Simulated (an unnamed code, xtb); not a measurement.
Molecule: C₂H₂ClF₃, net charge 0, singlet state. 
Structure (B3LYP-D3(BJ)/def2-TZVP (unnamed code) minimum search):
```xyz
8

C     -0.7468    -0.5363    -0.3693
C      0.7252    -0.2391    -0.1612
F      1.0808     0.9542    -0.6575
F      1.4501    -1.1814    -0.8035
F      1.0751    -0.2701     1.1323
Cl    -1.7884     0.6567     0.4435
H     -0.9630    -1.5209     0.0362
H     -0.9583    -0.5146    -1.4348
```

Harmonic wavenumbers from GFN2-xTB (xtb, at its own minimum), cm⁻¹: 64, 150, 322, 328, 472, 479, 572, 757, 822, 872, 1030, 1049, 1171, 1173, 1220, 1388, 2989, 2997.

Question: Give the harmonic wavenumbers at B3LYP-D3(BJ)/def2-TZVP (unnamed code, finite differences of forces, unscaled).

Answer: 98, 184, 351, 352, 529, 530, 633, 788, 849, 909, 1107, 1135, 1265, 1287, 1343, 1472, 3105, 3167 cm⁻¹. Zero-point energy 27.3 kcal/mol.

Question: From these and the geometry, give the ideal-gas thermochemistry at 298.15 K and 1 atm (rigid rotor, harmonic oscillator).

Answer: Point group Cs, rotational symmetry number 1. Rotational constants 5.29, 1.767, 1.749 GHz. S(trans) 40.22, S(rot) 27.38, S(vib) 10.41, S(elec, spin only) 0.00, S 78.0 cal/(mol K). H(298) - H(0) 4.18 kcal/mol; G - E(el) 8.2 kcal/mol. Tabulated S at 1 bar: 78.0 cal/(mol K) (CRC Handbook, as tabulated in the package chemicals); it can hold hindered rotation or other conformers, which this model lacks.
